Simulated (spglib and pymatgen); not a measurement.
Space group Pnma (No. 62); a = 6.9442 Å, b = 4.3343 Å, c = 7.5339 Å, α = 90.00°, β = 90.00°, γ = 90.00°

```
atom  site  symmetry       x       y       z
----  ----  --------  ------  ------  ------
Er      4c       .m.  0.0028  0.2500  0.2952
Ge      4c       .m.  0.1905  0.2500  0.9114
Pt      4c       .m.  0.2058  0.7500  0.0837
```

Q: Compute the powder pattern for Ag Kα radiation (λ = 0.560885 Å).

A: Simulated powder pattern, Ag Kα, λ = 0.560885 Å (kinematic, ideal powder, no thermal factors, no anomalous dispersion; the 30 strongest lines at most, above 1 %, up to 2θ = 30°):

```csv
2θ (°),d (Å),I/Imax (%),hkl
9.72,3.311,12,(102)
9.74,3.304,27,(111)
12.24,2.631,38,(112)
12.61,2.553,41,(202)
12.63,2.550,100,(211)
13.64,2.362,8.4,(103)
14.56,2.213,24,(301)
14.83,2.173,64,(013)
14.87,2.167,42,(020)
16.36,1.971,4.8,(311)
17.51,1.842,6.8,(213)
17.79,1.813,5.4,(122)
17.98,1.795,4.8,(312)
18.59,1.736,8.1,(400)
19.50,1.656,7.5,(204)
19.55,1.652,26,(222)
20.23,1.597,5.7,(123)
20.50,1.576,4.8,(411)
20.87,1.548,18,(321)
21.96,1.473,8.4,(105)
23.37,1.384,27,(314)
23.87,1.356,9.6,(413)
23.89,1.355,7.8,(420)
24.45,1.324,5.6,(132)
24.62,1.316,7.5,(224)
24.66,1.313,16,(231)
25.88,1.252,13,(033)
25.97,1.248,18,(512)
26.62,1.218,9.3,(125)
30.00,1.084,5.4,(040)
```

The structure is the DFT-relaxed one (GGA, GGA+U or r2SCAN) of Materials Project entry mp-13579. Analysis: spglib and pymatgen, 0.01 Å.
